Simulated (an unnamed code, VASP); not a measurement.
# ZnGeSb2 in two plane-wave programs, part 3 of 3

One calculation is typed for both programs; each brings its own data sets and cutoff. How far apart do they land? The cell is invented: As first built, before any earlier steps moved the atoms (in the runner's words): it takes the ZnGeP2 structure with some of its atoms replaced by other elements, volume scaled by an estimate. It may not be a known or stable phase. The cell is taken from a series of VASP runs on this material, whose earlier steps may have relaxed, scaled or displaced it; both programs get it as it stands.

VASP 6.6.1 and the unnamed code.

So far: The structure; the unnamed code: zone-centre phonons, PBE; VASP: zone-centre phonons, PBE.

**3. VASP: zone-centre phonons, PBE (continued)**

Level of this step: PBE; plane waves and PAW (Sb, Ge_d, Zn); invented cell (VASP).

Numbers of over 12 decimals in the logs are rounded to 6 here.

From OUTCAR (step 3):

```text
ion  position               nearest neighbor table
   1  0.000  0.500  0.238-   4 2.64   4 2.64   3 2.72   3 2.72
   2  0.500  0.000  0.762-   4 2.64   4 2.64   3 2.72   3 2.72
   3  0.500  0.500  0.500-   1 2.72   2 2.72   2 2.72   1 2.72
   4  0.000  0.000  0.000-   1 2.64   2 2.64   1 2.64   2 2.64

  LATTYP: Found a simple tetragonal cell.
 ALAT       =     4.3849205807
 C/A-ratio  =     1.3992984296

 Subroutine GETGRP returns: Found  8 space group operations
 (whereof  8 operations were pure point group operations)

The static configuration has the point symmetry D_2d.

 Found     60 irreducible k-points:

   k-points           NKPTS =     60   k-points in BZ     NKDIM =     60   number of bands    NBANDS=     24

   dimension x,y,z NGX =    30 NGY =   30 NGZ =   42
   dimension x,y,z NGXF=    60 NGYF=   60 NGZF=   84

   ENCUT  =  410.0 eV  30.13 Ry    5.49 a.u.   7.24  7.24 10.13*2*pi/ulx,y,z

   NELECT =      36.0000    total number of electrons

 k-points in reciprocal lattice and weights: Automatic mesh
   0.00000000  0.00000000  0.00000000       0.002
   0.11111111  0.00000000  0.00000000       0.007
   0.22222222  0.00000000  0.00000000       0.007
   0.33333333  0.00000000  0.00000000       0.007
   0.44444444  0.00000000  0.00000000       0.007
   0.11111111  0.11111111  0.00000000       0.007
   0.22222222  0.11111111  0.00000000       0.014
   0.33333333  0.11111111  0.00000000       0.014
   0.44444444  0.11111111  0.00000000       0.014
[...]
0.44444444  0.33333333  0.42857143       0.028
   0.44444444  0.44444444  0.42857143       0.014

 average (electrostatic) potential at core
       1 -88.4655       2 -88.4655       3 -75.4511       4 -35.3695

  Total       -0.0368609     -0.0368609      0.0622295      0.0000000      0.0000000      0.0000000
  in kB       -0.5005891     -0.5005891      0.8451059      0.0000000      0.0000000      0.0000000
  external PRESSURE =      -0.0520241 kB  Pullay stress =       0.0000000 kB

  energy-cutoff  :      410.00
  volume of cell :      117.98
      direct lattice vectors                 reciprocal lattice vectors
     4.384920581  0.000000000  0.000000000     0.228054301  0.000000000  0.000000000
     0.000000000  4.384920581  0.000000000     0.000000000  0.228054301  0.000000000
     0.000000000  0.000000000  6.135812482     0.000000000  0.000000000  0.162977601

 POSITION                                       TOTAL-FORCE (eV/Angst)
 -----------------------------------------------------------------------------------
      0.00000      2.19246      1.46188        -0.000000      0.000000     -0.006217
      2.19246      0.00000      4.67393        -0.000000      0.000000      0.006217
      2.19246      2.19246      3.06791        -0.000000     -0.000000      0.000000
      0.00000      0.00000      0.00000         0.000000      0.000000      0.000000
 -----------------------------------------------------------------------------------
    total drift:                                0.000000      0.000000      0.000000

 Eigenvectors and eigenvalues of the dynamical matrix
 ----------------------------------------------------

   1 f  =    6.568679 THz    41.272225 2PiTHz  219.107536 cm-1    27.165860 meV
             X         Y         Z           dx          dy          dz
      0.000000  2.192460  1.461879    -0.000000    0.000000    0.337040
      2.192460  0.000000  4.673933    -0.000000    0.000000    0.337040
      2.192460  2.192460  3.067906     0.000000   -0.000000   -0.879093
      0.000000  0.000000  0.000000     0.000000   -0.000000    0.001986

   2 f  =    6.130196 THz    38.517156 2PiTHz  204.481322 cm-1    25.352441 meV
             X         Y         Z           dx          dy          dz
      0.000000  2.192460  1.461879    -0.205183    0.021112    0.000000
      2.192460  0.000000  4.673933    -0.577385    0.007503   -0.000000
      2.192460  2.192460  3.067906     0.345627   -0.012638    0.000000
      0.000000  0.000000  0.000000     0.709741   -0.025952   -0.000000

   3 f  =    6.130196 THz    38.517156 2PiTHz  204.481322 cm-1    25.352441 meV
             X         Y         Z           dx          dy          dz
      0.000000  2.192460  1.461879     0.007503    0.577385   -0.000000
      2.192460  0.000000  4.673933     0.021112    0.205183   -0.000000
      2.192460  2.192460  3.067906    -0.012638   -0.345627    0.000000
      0.000000  0.000000  0.000000    -0.025952   -0.709741   -0.000000

   4 f  =    5.662643 THz    35.579435 2PiTHz  188.885435 cm-1    23.418799 meV
             X         Y         Z           dx          dy          dz
      0.000000  2.192460  1.461879    -0.000340   -0.241841   -0.000000
      2.192460  0.000000  4.673933     0.000146    0.564376    0.000000
      2.192460  2.192460  3.067906     0.000435   -0.722328   -0.000000
      0.000000  0.000000  0.000000    -0.000192    0.318174    0.000000

   5 f  =    5.662643 THz    35.579435 2PiTHz  188.885435 cm-1    23.418799 meV
             X         Y         Z           dx          dy          dz
      0.000000  2.192460  1.461879     0.564376   -0.000146   -0.000000
      2.192460  0.000000  4.673933    -0.241841    0.000340    0.000000
      2.192460  2.192460  3.067906    -0.722328   -0.000435   -0.000000
      0.000000  0.000000  0.000000     0.318174    0.000192   -0.000000

   6 f  =    4.974061 THz    31.252944 2PiTHz  165.916800 cm-1    20.571052 meV
             X         Y         Z           dx          dy          dz
      0.000000  2.192460  1.461879     0.000000    0.000000   -0.256116
      2.192460  0.000000  4.673933    -0.000000   -0.000000   -0.256116
      2.192460  2.192460  3.067906    -0.000000    0.000000   -0.194328
      0.000000  0.000000  0.000000     0.000000   -0.000000    0.911617

   7 f  =    4.415291 THz    27.742089 2PiTHz  147.278239 cm-1    18.260166 meV
             X         Y         Z           dx          dy          dz
      0.000000  2.192460  1.461879     0.000000   -0.000000    0.707107
      2.192460  0.000000  4.673933    -0.000000    0.000000   -0.707107
      2.192460  2.192460  3.067906    -0.000000   -0.000000   -0.000000
      0.000000  0.000000  0.000000     0.000000    0.000000   -0.000000

   8 f  =    1.477184 THz     9.281423 2PiTHz   49.273569 cm-1     6.109141 meV
             X         Y         Z           dx          dy          dz
      0.000000  2.192460  1.461879    -0.177103    0.511994    0.000000
      2.192460  0.000000  4.673933     0.170352   -0.532285    0.000000
      2.192460  2.192460  3.067906    -0.129205   -0.388326    0.000000
      0.000000  0.000000  0.000000     0.150303    0.451739   -0.000000

   9 f  =    1.477184 THz     9.281423 2PiTHz   49.273569 cm-1     6.109141 meV
             X         Y         Z           dx          dy          dz
      0.000000  2.192460  1.461879    -0.532285   -0.170352   -0.000000
      2.192460  0.000000  4.673933     0.511994    0.177103    0.000000
      2.192460  2.192460  3.067906    -0.388326    0.129205   -0.000000
      0.000000  0.000000  0.000000     0.451739   -0.150303    0.000000

  10 f/i=    0.019469 THz     0.122328 2PiTHz    0.649419 cm-1     0.080518 meV
             X         Y         Z           dx          dy          dz
      0.000000  2.192460  1.461879    -0.225650   -0.516612    0.000000
      2.192460  0.000000  4.673933    -0.222819   -0.523175    0.000000
      2.192460  2.192460  3.067906    -0.173145   -0.401440    0.000000
      0.000000  0.000000  0.000000    -0.162184   -0.376027    0.000000

  11 f/i=    0.019469 THz     0.122328 2PiTHz    0.649419 cm-1     0.080518 meV
             X         Y         Z           dx          dy          dz
      0.000000  2.192460  1.461879     0.523175   -0.222819    0.000000
      2.192460  0.000000  4.673933     0.516612   -0.225650    0.000000
      2.192460  2.192460  3.067906     0.401440   -0.173145    0.000000
      0.000000  0.000000  0.000000     0.376027   -0.162184    0.000000

  12 f/i=    0.020468 THz     0.128603 2PiTHz    0.682735 cm-1     0.084648 meV
             X         Y         Z           dx          dy          dz
      0.000000  2.192460  1.461879     0.000000   -0.000000   -0.566400
      2.192460  0.000000  4.673933     0.000000   -0.000000   -0.566400
      2.192460  2.192460  3.067906     0.000000   -0.000000   -0.435239
      0.000000  0.000000  0.000000     0.000000   -0.000000   -0.411036

 ELASTIC MODULI CONTR FROM IONIC RELAXATION (kBar)
 Direction    XX          YY          ZZ          XY          YZ          ZX
 --------------------------------------------------------------------------------
 XX        -222.8337    221.4251      4.5159      0.0000      0.0000     -0.0000
 YY         221.4251   -222.8337      4.5159      0.0000     -0.0000      0.0000
 ZZ           4.5159      4.5159    -28.9551      0.0000     -0.0000      0.0000
 XY           0.0000      0.0000      0.0000      0.0000      0.0000      0.0000
 YZ           0.0000     -0.0000     -0.0000      0.0000   -134.3092      0.0000
 ZX          -0.0000      0.0000      0.0000      0.0000      0.0000   -177.1980
 --------------------------------------------------------------------------------
```

Energies printed during the response cycles are not total energies of the cell.

**4. Comparison**

Known differences besides the potentials themselves: the data sets hold 56 valence electrons in the unnamed code (default PAW (the set named soft_2) files) and 36 in VASP; the cutoff is 420 eV in the unnamed code and 410 eV in VASP; VASP leaves aspherical gradient terms in its spheres out (LASPH is not set), the unnamed code keeps them. Total energies have different zeros and are not compared.

The two programs side by side:

| quantity | unnamed code | VASP | difference |
| --- | --- | --- | --- |
| optical mode 1 to 2 (cm⁻¹) | 47.2 | 49.3 | -2.0 |
| optical mode 3 (cm⁻¹) | 146.8 | 147.3 | -0.35 % |
| optical mode 4 (cm⁻¹) | 163.3 | 165.9 | -1.57 % |
| optical mode 5 to 6 (cm⁻¹) | 186.9 | 188.9 | -1.05 % |
| optical mode 7 to 8 (cm⁻¹) | 202.6 | 204.5 | -0.91 % |
| optical mode 9 (cm⁻¹) | 217.4 | 219.1 | -0.79 % |

Modes are paired by rising frequency and degeneracy, not by their patterns, so a pair may still set unlike modes beside each other.

**5. Results**

```json
{
  "r.m.s. difference of the optical zone-centre modes, each program's sorted by frequency (zone-centre phonons, PBE)": "1.9 cm⁻¹",
  "difference in optical mode 4 (zone-centre phonons, PBE)": "-1.6 %"
}
```

In words: The r.m.s. difference of the optical zone-centre modes, each program's sorted by frequency is 1.9 cm⁻¹ (zone-centre phonons, PBE). Among the rows given in per cent, the largest difference of the zone-centre phonons, PBE pair is in optical mode 4, -1.6 %. Such differences can come from data sets, numerical settings and the points named under the comparisons, not from the functional's error against experiment.

[Lines on the potential files, build, host, timing and source positions are cut from VASP's logs without a mark.]

[Logs are printed without paths, hosts, clocks, repeated set-up lines and the standing remarks that a program may print on its own settings, such as how far it seeks lower states.]

[Hosts, paths, dates, database ids (printed as entryN), source tags and the programs' standing remarks are cut or masked in the printed files.]
